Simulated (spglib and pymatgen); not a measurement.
The cell below is in an arbitrary setting: basis, origin, orientation and order of atoms are not standard.

```xyz
10
Lattice="-4.2180 0.0000 0.0000 -4.2180 4.2180 10.2637 4.2180 4.2180 0.0000" Properties=species:S:1:pos:R:3 pbc="T T T"
Cu     1.8588     4.5184     2.5306
Cu    -0.2502     6.6274     7.6625
Cu    -2.3592     4.5184     7.6625
Ga    -4.4681     4.5184     6.4417
Ga    -2.3592     2.4094     1.1368
Ga    -0.2502     4.5184     3.9244
Ga    -0.2502     2.4094     2.5306
Ga    -2.3592     6.6274     8.8832
Pr    -2.3592     2.4094     5.1623
Pr    -4.4681     4.5184    10.1626
```

Problem. Determine the space group and list the independent atoms.

Solution. Tetragonal, point group -42m, Pearson symbol tP10; the primitive cell holds 10 atoms. Sites, in one of the equivalent choices of origin:

Space group P-4m2 (No. 115); a = b = 4.2180 Å, c = 10.2637 Å, α = β = γ = 90.00°

| atom | site | symmetry | x | y | z |
|---|---|---|---|---|---|
| Pr | 2g | 2mm. | 0.0000 | 0.5000 | 0.2564 |
| Ga | 2g | 2mm. | 0.5000 | 0.0000 | 0.1358 |
| Ga | 2g | 2mm. | 0.5000 | 0.0000 | 0.3811 |
| Ga | 1b | -4m2 | 0.5000 | 0.5000 | 0.0000 |
| Cu | 1d | -4m2 | 0.0000 | 0.0000 | 0.5000 |
| Cu | 1a | -4m2 | 0.0000 | 0.0000 | 0.0000 |
| Cu | 1c | -4m2 | 0.5000 | 0.5000 | 0.5000 |

The structure is the DFT-relaxed one (GGA, GGA+U or r2SCAN) of Materials Project entry mp-1219852. By spglib and pymatgen, symprec 0.01 Å.
